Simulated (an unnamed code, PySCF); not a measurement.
Isomers of C2H8BN: 1 is CB(C)N, 2 is CBNC; one conformer of each (the lowest of an xTB search), B3LYP-D3(BJ)/def2-TZVP minima.
Isomer 1 (charge 0, multiplicity 1):
```xyz
12

C      1.302     0.731    -0.368
B      0.020    -0.185    -0.238
C     -1.427     0.418    -0.439
N      0.169    -1.545     0.058
H      2.246     0.203    -0.209
H      1.259     1.558     0.347
H      1.345     1.197    -1.358
H     -1.610     1.230     0.273
H     -1.524     0.867    -1.432
H     -2.234    -0.311    -0.324
H      1.063    -1.985     0.197
H     -0.609    -2.177     0.153
```
Isomer 2 (charge 0, multiplicity 1):
```xyz
12

C      1.949     0.447    -0.119
B      0.423     0.503     0.257
N     -0.484    -0.446    -0.206
C     -1.909    -0.505     0.066
H      2.255     1.368    -0.625
H      2.566     0.387     0.783
H      2.220    -0.394    -0.765
H     -0.009     1.373     0.960
H     -0.151    -1.191    -0.801
H     -2.182    -1.435     0.573
H     -2.497    -0.435    -0.853
H     -2.181     0.329     0.710
```

No zero-point or thermal terms.

Rows in 3-21G, 6-31G* carry no dispersion term and start afresh at each structure (6-31G* with six Cartesian d functions).

Programs: unnamed code (Gaussian orbitals); PySCF for 3-21G rows, 6-31G* rows, the dispersion terms.

Q: One of these levels gives 0.664 eV for the electronic energy of isomer 2 less that of isomer 1. Which?
(A) BP86/6-31G*
(B) HF/3-21G
(C) HF/cc-pVDZ
(D) revPBE-D3(BJ)/def2-TZVPP

A: C, HF/cc-pVDZ. The others give 0.806 (HF/3-21G), 0.526 (BP86/6-31G*), 0.745 (revPBE-D3(BJ)/def2-TZVPP)

The unnamed code is a first-principles code.
